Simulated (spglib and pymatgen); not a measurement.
Simulated powder pattern, Fe Kα, λ = 1.93735 Å (kinematic, ideal powder, no thermal factors, no anomalous dispersion; the 14 strongest lines at most, above 1 %, up to 2θ = 90°):

| 2θ (°) | I/Imax (%) |
|---|---|
| 40.07 | 87 |
| 40.34 | 20 |
| 40.91 | 37 |
| 42.57 | 100 |
| 42.85 | 30 |
| 47.78 | 60 |
| 48.98 | 35 |
| 52.12 | 45 |
| 68.30 | 17 |
| 69.69 | 15 |
| 71.24 | 11 |
| 71.79 | 11 |
| 74.32 | 21 |
| 79.98 | 38 |

Q: Which structure gives this pattern?
(A) LaNiSnH2, P6₃/mmc (No. 194), a = b = 4.4463 Å, c = 8.6790 Å, α = β = 90.00°, γ = 120.00°
(B) CeNiSnH2, P6₃/mmc (No. 194), a = b = 4.3696 Å, c = 8.3640 Å, α = β = 90.00°, γ = 120.00°
(C) PrNiSnH, Pnma (No. 62), a = 7.2881 Å, b = 4.4097 Å, c = 8.5419 Å, α = β = γ = 90.00°
(D) LaNiSnH, Pnma (No. 62), a = 7.3065 Å, b = 4.4540 Å, c = 8.6792 Å, α = β = γ = 90.00°

A: C, PrNiSnH, Pnma (No. 62), a = 7.2881 Å, b = 4.4097 Å, c = 8.5419 Å, α = β = γ = 90.00°

Other candidates: LaNiSnH2, DFT-relaxed, Materials Project mp-24805; LaNiSnH, DFT-relaxed, Materials Project mp-510577; CeNiSnH2, DFT-relaxed, Materials Project mp-542856.

Coordinates from mp-510579 of the Materials Project (computed, not measured). Analysis: spglib and pymatgen, 0.01 Å.
